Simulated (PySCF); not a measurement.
Gas-phase reaction: BH₂F + 2 F ⇌ BF₃ + 2 H

Computed with PySCF and rigid-rotor harmonic-oscillator thermochemistry at 1 bar. † marks an energy on the PBE0/def2-TZVP geometry and frequencies; other levels use their own. 6-31G* has spherical d functions here. Open shells (unrestricted): F (multiplicity 2), H (multiplicity 2); the rest are closed-shell singlets. Spin-orbit splitting is ignored; it lowers the true energy and changes the entropy of F. BH₂F: computed as isolated molecules; such fragments, hydroxides, amides, oligomers or adducts are transient or little studied in the gas.

PBE0/def2-QZVP† gives ΔH°(298 K) = -546 kJ.

What do HF/6-31G*, PBE/def2-TZVP†, LDA/def2-TZVP† give?

HF/6-31G*: -395 kJ; PBE/def2-TZVP†: -588 kJ; LDA/def2-TZVP†: -703 kJ. For scale, ΔH°(298 K) is -546 kJ at this level, -546 kJ at ωB97M-V/def2-TZVP†, and runs from -703 to -282 kJ over the 20 levels computed.
